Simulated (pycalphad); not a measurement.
An equivalent pycalphad script:

```python
from pycalphad import Database, equilibrium, calculate, variables as v
import numpy as np
db = Database('COST507.tdb')
comps = ['AL', 'ZN', 'SN', 'VA']
phases = ['BCT_A5', 'FCC_A1', 'HCP_ZN', 'LIQUID']
eq = equilibrium(db, comps, phases, {v.X('ZN'): 0.0069, v.X('SN'): 0.0028, v.T: np.arange(1100, 349, -25), v.P: 101325, v.N: 1}, output=['HM', 'SM'])
```

Computed with pycalphad from the COST 507 light-alloy database (1999), at 1 atm. The data set is of 1999 and partly superseded. Amounts are mole fractions of atoms.

Results at three of the temperatures:

```
T = 925.00 K, P = 101325 Pa, N = 1 mol of atoms
G = -37815 J/mol, H = 22159 J/mol, S = 64.84 J/(mol K)  (SER reference)
chemical potentials (J/mol): Al -37377, Zn -80195, Sn -88269
phase             fraction      x(Al)      x(Zn)      x(Sn)
FCC_A1              0.6092     0.9954     0.0044   0.000239
LIQUID              0.3908     0.9824     0.0108     0.0068
```

```
T = 775.00 K, P = 101325 Pa, N = 1 mol of atoms
G = -29141 J/mol, H = 13239 J/mol, S = 54.68 J/(mol K)  (SER reference)
chemical potentials (J/mol): Al -28862, Zn -59633, Sn -52570
phase             fraction      x(Al)      x(Zn)      x(Sn)
FCC_A1              0.9978     0.9919     0.0069     0.0013
LIQUID              0.0022     0.2766     0.0234     0.7000
```

```
T = 750.00 K, P = 101325 Pa, N = 1 mol of atoms
G = -27787 J/mol, H = 12474 J/mol, S = 53.68 J/(mol K)  (SER reference)
chemical potentials (J/mol): Al -27521, Zn -56858, Sn -49972
phase             fraction      x(Al)      x(Zn)      x(Sn)
FCC_A1              0.9977     0.9921     0.0069     0.0010
LIQUID              0.0023     0.2242     0.0227     0.7530
```

Changes of the phase set, refined by bisection:

| T (K) | phases above | phases below |
|---|---|---|
| 929.0 | LIQUID | FCC_A1 + LIQUID |
| 497.5 | FCC_A1 + LIQUID | BCT_A5 + FCC_A1 |

FCC_A1 is fcc; BCT_A5 is bct (Sn).
